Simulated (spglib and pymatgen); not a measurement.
A powder of NdGaSi is tetragonal.

Simulated powder pattern, Mo Kα, λ = 0.71073 Å (kinematic, ideal powder, no thermal factors, no anomalous dispersion; the 18 strongest lines at most, above 1 %, up to 2θ = 45°):

```tsv
2θ (°)	I/Imax (%)
10.08	11
11.46	12
12.95	40
14.85	100
17.32	46
19.41	38
22.37	23
22.59	8.3
23.40	17
26.13	29
27.58	14
29.78	19
31.46	24
32.11	11
38.35	8.4
40.20	7.9
42.83	8.4
43.33	9.5
```

**Question.** What lattice and cell parameters give these lines?

**Answer.** Centring I, a = 4.2168 Å, b = 4.2168 Å, c = 14.2372 Å, α = 90.00°, β = 90.00°, γ = 90.00°. Lines: 10.08° (101), 11.46° (004), 12.95° (103), 14.85° (112), 17.32° (105), 19.41° (200), 22.37° (107), 22.59° (204), 23.40° (213), 26.13° (215), 27.58° (220), 29.78° (217), 31.46° (312), 32.11° (1 1 10), 38.35° (325), 40.20° (2 0 12), 42.83° (3 1 10), 43.33° (415)+(1 1 14). The structure behind the pattern has space group I4₁md (No. 109); the lines alone need not fix it.

The structure is the DFT-relaxed one (GGA, GGA+U or r2SCAN) of Materials Project entry mp-1220152. By spglib and pymatgen, symprec 0.01 Å.
